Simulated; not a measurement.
Input and output of a self-consistent single point for a sheet of YN (4 atoms in the cell) (unnamed code).

Method: PBEsol, default PAW files made with PBE (plane waves; the unnamed code).

```yaml
crystal:
  lattice:
    - [4.64903, 0.00000, 0.00000]
    - [-2.32451, 4.02618, 0.00000]
    - [0.00000, 0.00000, 19.95939]
  atoms:
    - { symbol: Y, position: [0.66667, 0.33333, 0.42053] }
    - { symbol: Y, position: [0.66667, 0.33333, 0.57947] }
    - { symbol: N, position: [0.33333, 0.66667, 0.35071] }
    - { symbol: N, position: [0.33333, 0.66667, 0.64929] }
```

Reference input (self-consistent single point, DFT, PBEsol, plane waves, default PAW files made with PBE): basis.ecutwfc = 420 eV; kpoints.mp_grid.grid = 7 7 1; hamiltonian.xc = pbesol; hamiltonian.pseudopotentials = {kind: paw} (the program's default PAW files); scf.occupations.method = methfessel_paxton; scf.occupations.width = 0.05 eV. This run's input differs from it in these lines:

Input for the unnamed code:
```diff
@@ -14,3 +14,3 @@
 kpoints:
-  mp_grid: { grid: [7, 7, 1] }
+  mp_grid: { grid: [16, 16, 1] }
 hamiltonian:
```

Output, abridged:

```
SCF iter   1: F=—  HF=-8337.395047 eV  |F-HF|=—  |Δ(HF+E_count)|=         —  Δρ=5.76e-3  dr2=5.45e-1  ethr=1.77e-3  ⟨swp⟩=6.7  Hψ=3127  notcnv=0
all-band conjugate gradients solve this SCF's bands
preconditioner: auto → LDOS
SCF iter   2: F=—  HF=-8337.407036 eV  |F-HF|=—  |Δ(HF+E_count)|=   1.20e-2  S|Δr|=    0.00e0  Δρ=1.28e-2  dr2=2.27e0  ethr=1.70e-3  ⟨swp⟩=2.6  Hψ=1188  notcnv=0  recentre
   [... lines left out ...]
SCF iter   9: F=—  HF=-8337.341108 eV  |F-HF|=—  |Δ(HF+E_count)|=   1.47e-4  S|Δr|=    0.00e0  Δρ=2.56e-5  dr2=4.67e-6  ethr=4.50e-8  ⟨swp⟩=2.0  Hψ=706  notcnv=0
SCF iter  10: F=—  HF=-8337.341108 eV  |F-HF|=—  |Δ(HF+E_count)|=   1.57e-8  S|Δr|=    0.00e0  Δρ=6.46e-6  dr2=3.68e-7  ethr=1.46e-8  ⟨swp⟩=1.1  Hψ=602  notcnv=0
SCF iter  11: F=-8337.341108 eV  HF=-8337.341108 eV  |F-HF|=5.45e-8  |Δ(HF+E_count)|=   7.24e-8  S|Δr|=    0.00e0  Δρ=9.70e-7  dr2=6.11e-9  ethr=3.13e-10  ⟨swp⟩=5.3  Hψ=2137  notcnv=0
SCF 1 converged in 11 iterations: F = -8337.341108 eV  dr2 = 6.11e-9
Stability not checked (fill_not_monotonic)
Free energy (F): -8337.341108 eV
Internal energy: -8337.339746 eV  (E = F + TS)
E sigma→0 (E₀):  -8337.340767 eV
Entropy (-TS):   -0.001362 eV (-0.341 meV/atom)
Fermi energy:    -3.027599 eV
--- Forces (eV/Å), atoms counted from 1 ---
  atom   1  Y      0.00000000     0.00000000    -4.81140332
  atom   2  Y      0.00000000     0.00000000     4.81140332
  atom   3  N     -0.00000000     0.00000000     3.46244054
  atom   4  N      0.00000000    -0.00000000    -3.46244054
--- Stress (GPa, compression-positive) ---
       -6.882306      -0.000000       0.000000
       -0.000000      -6.882306       0.000000
        0.000000       0.000000      -2.302663
  P = ⅓ Tr σ = -5.3558 GPa (-53.558 kbar)
  The stress holds the Pulay correction. Without it, at fixed plane waves, as pw.x and ABINIT print it: P = -5.4056 GPa
```

The run converged in 11 iterations. Against the reference run the free energy is nearly the same (within 1 meV/atom) and the largest force goes from 4.833 to 4.811 eV/Å.

The starting cell was generated: these elements placed on a structure prototype, without a prior relaxation; it need not be a known phase or ordering of this composition. Forces in this geometry exceed 1 eV/Å.
